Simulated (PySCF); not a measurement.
Gas-phase reaction: PbF4 ⇌ PbF2 + 2 F

Energies from PySCF (xtb for GFN2), thermal terms from the rigid-rotor harmonic-oscillator model, ideal gas at 1 bar. 'Table' is the NASA 1993 thermochemical table (part measured, part estimated). The levels and the table disagree on Pb(II) against Pb(IV) halides; the missing spin-orbit coupling or old entries may matter. S°(298 K) at PBE0/def2-TZVP differs from the NASA 1993 table for PbF4 (+10 J/mol/K); whether the harmonic model or the table's entry is off was not settled. † marks an energy on the PBE0/def2-TZVP geometry and frequencies; other levels use their own. CCSD(T) freezes the core. Open shells (unrestricted): F (multiplicity 2, electronic degeneracy 6); the rest are closed-shell singlets. GFN2 has no spin-polarisation term. Spin-orbit splitting is ignored; it lowers the true energy and changes the entropy of F. Pb: scalar-relativistic def2 core potential, no spin-orbit coupling. For this reaction the table lies outside the span of B3LYP, CCSD(T), M06-2X, MP2, PBE0, r2SCAN, ωB97M-V, ωB97X-V in their largest bases here; which side is off was not settled. CCSD(T) isn't extrapolated to the basis-set limit; its ΔH°(298 K) is 393.7 kJ in def2-SVP and 416.8 kJ in def2-TZVPP. The harmonic model lacks anharmonicity and excited electronic states, which grow with temperature; levels with a mode under 35 cm⁻¹ are left out. Soft modes under 120 cm⁻¹ make the harmonic entropy rough for PbF4. The table's entry may be an old estimate for PbF4, PbF2 (not checked at source).

```
level               ΔH°(298 K), kJ  minus table  ΔG°(1800 K), kJ
------------------  --------------  -----------  ---------------
table                        857.1            -            362.6
CCSD(T)/def2-SVP†            393.7       -463.4            -83.3
GFN2-xTB                     314.4       -542.7           -144.5
HF/def2-TZVP†                140.3       -716.8           -336.6
PBE/def2-SVP                 495.1       -362.0             31.8
PBE/def2-TZVP†               491.9       -365.2             14.9
PBE0/def2-SVP†               404.6       -452.5            -72.3
LDA/def2-TZVP†               629.7       -227.4            152.8
ωB97X-V/def2-TZVP†           450.0       -407.1            -27.0
```
